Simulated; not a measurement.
Si (diamond structure), cell Si64, begun in the crystal structure [in the run: it stayed crystalline; mean temperature 1656 K (target 1550 K); density 2.21 g/cm³, volume +5 % from the start crystal's; Γ point only, which a denser mesh shifts by -0.3 GPa in pressure and 0.10 eV/Å in forces]. 

**Question.** Sketch as numbers the mass-weighted velocity spectrum (vibrational or phonon density of states, unit area over THz) that PBE gives.

**Answer.** 
```tsv
f (THz)	total
0.4	0.000
1.4	0.001
2.5	0.065
3.5	0.14
4.6	0.057
5.6	0.089
6.7	0.042
7.7	0.038
8.8	0.059
9.8	0.068
10.9	0.095
11.9	0.18
13.0	0.070
14.0	0.015
15.1	0.006
16.1	0.004
17.1	0.004
18.2	0.004
19.2	0.003
20.3	0.003
21.3	0.003
22.4	0.002
23.4	0.002
24.5	0.002
25.5	0.001
```
Each row is the mean over a bin 1.0 THz wide; the run resolves 0.5 THz. So small a cell holds few wavevectors, so the spectrum is spikier than the bulk's.
